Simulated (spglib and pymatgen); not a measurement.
# CePIr in I4₁md

Space group I4₁md (No. 109); a = 4.0414 Å, b = 4.0414 Å, c = 14.3042 Å, α = 90.00°, β = 90.00°, γ = 90.00°

```csv
atom,site,symmetry,x,y,z
Ce,4a,2mm.,0.0000,0.0000,0.2500
P,4a,2mm.,0.0000,0.0000,0.6697
Ir,4a,2mm.,0.0000,0.0000,0.8358
```

Q: Expand the sites to the full conventional cell.

A: 12 atoms, in fractional coordinates:

```json
[
 {"atom": "Ce", "x": "0.0000", "y": "0.0000", "z": "0.2500"},
 {"atom": "Ce", "x": "0.0000", "y": "0.5000", "z": "0.5000"},
 {"atom": "Ce", "x": "0.5000", "y": "0.0000", "z": "0.0000"},
 {"atom": "Ce", "x": "0.5000", "y": "0.5000", "z": "0.7500"},
 {"atom": "P", "x": "0.0000", "y": "0.0000", "z": "0.6697"},
 {"atom": "P", "x": "0.0000", "y": "0.5000", "z": "0.9197"},
 {"atom": "P", "x": "0.5000", "y": "0.0000", "z": "0.4197"},
 {"atom": "P", "x": "0.5000", "y": "0.5000", "z": "0.1697"},
 {"atom": "Ir", "x": "0.0000", "y": "0.0000", "z": "0.8358"},
 {"atom": "Ir", "x": "0.0000", "y": "0.5000", "z": "0.0858"},
 {"atom": "Ir", "x": "0.5000", "y": "0.0000", "z": "0.5858"},
 {"atom": "Ir", "x": "0.5000", "y": "0.5000", "z": "0.3358"}
]
```

Coordinates from mp-12920 of the Materials Project (computed, not measured). Analysis: spglib and pymatgen, 0.01 Å.
